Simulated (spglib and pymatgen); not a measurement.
Tm$_{2}$CoSi$_{2}$: monoclinic, a = 10.1516 Å, b = 4.1040 Å, c = 9.8524 Å, α = 90.00°, β = 119.09°, γ = 90.00°.

**Question.** Give the spacings of the planes (1 -2 1) and (0 -2 3) and the angle between them.

**Answer.** d(1 -2 1) = 1.902 Å, d(0 -2 3) = 1.669 Å, angle between normals 19.4°; both lie in the zone [-4 -3 -2].

**Question.** Compute d for (-1 3 -1) and (102) and their interplanar angle.

**Answer.** d(-1 3 -1) = 1.321 Å, d(102) = 3.294 Å, angle between normals 104.8°; both lie in the zone [6 1 -3].

**Question.** Give the spacings of the planes (023) and (3 -1 0) and the angle between them.

**Answer.** d(023) = 1.669 Å, d(3 -1 0) = 2.399 Å, angle between normals 104.2°; both lie in the zone [1 3 -2].

Structure: Materials Project mp-1205659, relaxed with DFT. Worked out with spglib and pymatgen to 0.01 Å.
